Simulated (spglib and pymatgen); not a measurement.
## Na2Lu2B2TeO10: a form to analyse

An unreduced description of a crystal follows.

```
Na2Lu2B2TeO10
1.0
    0.00000     9.87805     0.00000
    7.87003     9.87805    -6.51083
    1.56648    -9.87805    -6.51083
B Lu Na O Te
4 4 4 20 2
Cartesian
  2.91871  -2.60553  -6.90877
  5.35648   2.33349  -8.52606
  4.57324   9.25800  -5.27065
  2.13547   4.31898  -3.65336
  9.22812   9.89415 -12.44819
  8.44488  11.57540  -9.19277
  6.13385   6.63637  -6.24206
  6.91709   4.95513  -9.49748
  3.48721   4.42270  -7.18092
  4.78798  -0.51633  -8.25391
  2.70397   7.16880  -3.92551
  4.00474   2.22977  -4.99849
  1.83545  -2.22720  -6.14505
  5.31340   2.67725  -7.14446
  2.17854   3.97522  -5.03496
  8.18243   1.81094 -11.42403
  0.28319   2.16952  -0.47672
  1.06643  -0.45607  -3.73214
  3.19659   5.00353  -3.16439
  6.42552   7.10854  -8.44728
  5.64228  14.36101  -5.19187
  5.65650   8.87968  -6.03437
  4.53016   8.91425  -3.88905
  6.43974   2.71182  -9.28978
  7.17955  14.71958  -7.26622
  7.96279   6.74997 -10.52163
  3.97983   6.58797  -6.41981
  1.39530   7.61627  -1.77954
  3.51212   0.06450  -5.75961
  1.05221   3.94065  -2.88964
  7.39919   9.78055  -8.16862
  2.72888  11.52699  -2.50420
  6.89775  13.20429  -6.08971
  7.68099   8.26526  -9.34512
```

Problem. Find the space group, the conventional cell and the occupied Wyckoff positions.

Solution. Monoclinic, point group 2/m, Pearson symbol mP34; the primitive cell holds 34 atoms. Sites, in one of the equivalent choices of origin:

Space group P2₁/c (No. 14); a = 6.304 Å, b = 9.878 Å, c = 6.697 Å, α = γ = 90.00°, β = 103.53°

```
atom  site  symmetry       x       y       z
----  ----  --------  ------  ------  ------
Na      4e         1  0.5827  0.3890  0.1676
Lu      4e         1  0.1270  0.1649  0.0234
B       4e         1  0.6625  0.1005  0.1258
Te      2c        -1  0.0000  0.0000  0.5000
O       4e         1  0.4755  0.1698  0.0507
O       4e         1  0.0002  0.3466  0.1807
O       4e         1  0.2916  0.5657  0.1620
O       4e         1  0.8052  0.0622  0.0085
O       4e         1  0.1649  0.1171  0.3621
```

Coordinates from mp-1195028 of the Materials Project (computed, not measured). (spglib and pymatgen; tolerance 0.01 Å.)
